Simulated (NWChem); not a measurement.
Molecule: CH3ClSZn; SMILES [S](C)[Zn][Cl]

```xyz
7

Zn     0.1773    -0.3403     0.0000
Cl    -0.1850    -2.4187     0.0000
S      0.5674     1.7919     0.0000
C     -1.1364     2.4602     0.0000
H     -1.6984     2.1710    -0.8987
H     -1.0345     3.5545     0.0000
H     -1.6984     2.1710     0.8987
```
Atoms are numbered in this order, from 1.

Results from NWChem. All runs use the structure optimised with PBE0/def2-SVP.

Problem. Order these by “orbital gap (eV)”, lowest first: Hartree-Fock/STO-3G; Hartree-Fock/pcseg-2; Hartree-Fock/aug-pcseg-1.

Solution. Hartree-Fock/STO-3G (9.48), Hartree-Fock/aug-pcseg-1 (10.31), Hartree-Fock/pcseg-2 (11.41)
